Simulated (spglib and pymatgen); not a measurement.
Tb2Co7B3 in P6/mmm

Space group P6/mmm (No. 191); a = b = 5.0375 Å, c = 12.7258 Å, α = β = 90.00°, γ = 120.00°

| atom | site | symmetry | x | y | z |
|---|---|---|---|---|---|
| Tb | 1a | 6/mmm | 0.0000 | 0.0000 | 0.0000 |
| Tb | 1b | 6/mmm | 0.0000 | 0.0000 | 0.5000 |
| Tb | 2e | 6mm | 0.0000 | 0.0000 | 0.2612 |
| Co | 2c | -6m2 | 0.3333 | 0.6667 | 0.0000 |
| Co | 6i | 2mm | 0.5000 | 0.5000 | 0.1550 |
| Co | 6i | 2mm | 0.5000 | 0.5000 | 0.3843 |
| B | 2d | -6m2 | 0.3333 | 0.6667 | 0.5000 |
| B | 4h | 3m. | 0.3333 | 0.6667 | 0.2682 |

Task: What layers does a cut along (110) meet, and what is the surface unit cell?

Result: Surface mesh 8.725 Å × 12.726 Å, angle 90.0°, area 111.03 Å². The stacking repeats (up to a lateral shift) every 2.519 Å. Layers (atoms within 0.1 Å grouped), per mesh:

| layer | height (Å) | atoms | gap to next (Å) |
|---|---|---|---|
| 1 | 0.00 | Co8 | 1.26 |
| 2 | 1.26 | B6 Co6 Tb4 | 1.26 |

The structure is the DFT-relaxed one (GGA, GGA+U or r2SCAN) of Materials Project entry mp-1191177. By spglib and pymatgen, symprec 0.01 Å.
